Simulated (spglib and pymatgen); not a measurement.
```
CELL_PARAMETERS angstrom
      9.51971     0.00000     0.00000
     -4.75986     8.24431     0.00000
      0.00000     0.00000     3.86138
ATOMIC_POSITIONS crystal
  Y  0.33333 0.66667 0.24946
  Y  0.66667 0.33333 0.75054
  P  0.00000 0.00000 0.00000
  P  0.40546 0.28577 0.25567
  P  0.59454 0.71423 0.74433
  P  0.71423 0.11970 0.25567
  P  0.28577 0.88030 0.74433
  P  0.88030 0.59454 0.25567
  P  0.11970 0.40546 0.74433
  Rh 0.45005 0.06810 0.25037
  Rh 0.54995 0.93190 0.74963
  Rh 0.93190 0.38196 0.25037
  Rh 0.06810 0.61804 0.74963
  Rh 0.61804 0.54995 0.25037
  Rh 0.38196 0.45005 0.74963
  Rh 0.15184 0.26069 0.25050
  Rh 0.84816 0.73931 0.74950
  Rh 0.73931 0.89116 0.25050
  Rh 0.26069 0.10884 0.74950
  Rh 0.10884 0.84816 0.25050
  Rh 0.89116 0.15184 0.74950
```

Problem. Give the reciprocal lattice vectors (with 2π) and the volume of the Brillouin zone.

Solution. rows in 1/Å:
```
0.6600  0.3811  0.0000
0.0000  0.7621  0.0000
0.0000  0.0000  1.6272
```

Zone volume 0.8185 Å⁻³.

Problem. How many irreducible k-points remain of a Γ-centred 4×4×10 mesh, with time reversal?

Solution. 32 of 160.

Coordinates from mp-1216134 of the Materials Project (computed, not measured). Worked out with spglib and pymatgen to 0.01 Å.
